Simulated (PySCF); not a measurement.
Gas-phase reaction: 2 S + 3 O2 + 2 H2O ⇌ 2 H2SO4

Method: PySCF energies plus ideal-gas RRHO corrections (1 bar). Table values come from the NASA 1993 polynomials. After a fit of one offset per element over all species, the range-separated, M06-2X, PBE0/def2-QZVP and CCSD(T)/def2-TZVPP enthalpies, where run, lie to one side of the table for H2SO4 (+23 kJ/mol): a fault of the table's entry, another state or a shared error of the levels is possible; this was not checked at source. † marks an energy on the PBE0/def2-TZVP geometry and frequencies; other levels use their own. 6-31G* has spherical d functions here. Open shells (unrestricted): S (multiplicity 3), O2 (multiplicity 3); the rest are closed-shell singlets. Spin-orbit splitting is ignored; it lowers the true energy and changes the entropy of S. The table's entry may be an old estimate for H2SO4 (not checked at source).

| level | ΔH°(298 K), kJ |
|---|---|
| table | -1540.6 |
| HF/6-31G* | … |
| HF/def2-TZVP† | … |
| M06-2X/def2-TZVP† | -1480.9 |
| PBE/def2-SVP | … |
| ωB97M-V/def2-TZVP† | -1504.9 |

### Question
Complete the blanks.

### Answer

- HF/6-31G*, ΔH°(298 K), kJ: -623.0
- HF/def2-TZVP†, ΔH°(298 K), kJ: -951.4
- PBE/def2-SVP, ΔH°(298 K), kJ: -1150.6
